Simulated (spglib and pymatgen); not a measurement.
**Sr$_{2}$ErGaCu$_{2}$O$_{7}$ structure problem**

```cif
data_Cu8Er4Ga4O28Sr8
_chemical_formula_sum 'Sr8 Er4 Ga4 Cu8 O28'
_space_group_name_H-M_alt 'Ima2'
_space_group_IT_number 46
_space_group_name_Hall 'I 2 -2a'
_cell_length_a 23.16420
_cell_length_b 5.50379
_cell_length_c 5.40059
_cell_angle_alpha 90.000
_cell_angle_beta 90.000
_cell_angle_gamma 90.000
loop_
_space_group_symop_operation_xyz
  'x, y, z'
  '-x, -y, z'
  '-x+1/2, y, z'
  'x+1/2, -y, z'
  'x+1/2, y+1/2, z+1/2'
  '-x+1/2, -y+1/2, z+1/2'
  '-x, y+1/2, z+1/2'
  'x, -y+1/2, z+1/2'
loop_
_atom_site_label
_atom_site_type_symbol
_atom_site_symmetry_multiplicity
_atom_site_Wyckoff_symbol
_atom_site_fract_x
_atom_site_fract_y
_atom_site_fract_z
_atom_site_occupancy
Sr1 Sr 8 c 0.15100 0.01600 0.00100 1
Er1 Er 4 a 0.00000 0.00000 0.99930 1
Ga1 Ga 4 b 0.25000 0.56840 0.03780 1
Cu1 Cu 8 c 0.57070 0.00080 0.49940 1
O1 O 4 b 0.25000 0.61510 0.39060 1
O2 O 8 c 0.06320 0.74980 0.24910 1
O3 O 8 c 0.06010 0.25110 0.25010 1
O4 O 8 c 0.17630 0.04450 0.47200 1
```

Task: Treat the ions as point charges Sr +2, Er +3, Ga +3, Cu +2, O -2: what are the Madelung potentials and the lattice sum per formula unit?

Result: Ewald energy -341.82 eV per Sr2ErGaCu2O7 (-32980 kJ/mol). Potentials: Sr (8c) -19.26 V, Er (4a) -29.98 V, Ga (4b) -33.51 V, Cu (8c) -26.17 V, O (4b) 25.04 V, O (8c at 0.063, 0.750, 0.249) 21.75 V, O (8c at 0.060, 0.251, 0.250) 21.78 V, O (8c at 0.176, 0.044, 0.472) 21.81 V (zero of potential: the cell average). This is the point-charge term alone, without repulsion, polarisation or covalency.

The structure is the DFT-relaxed one (GGA, GGA+U or r2SCAN) of Materials Project entry mp-541324. By spglib and pymatgen, symprec 0.01 Å.
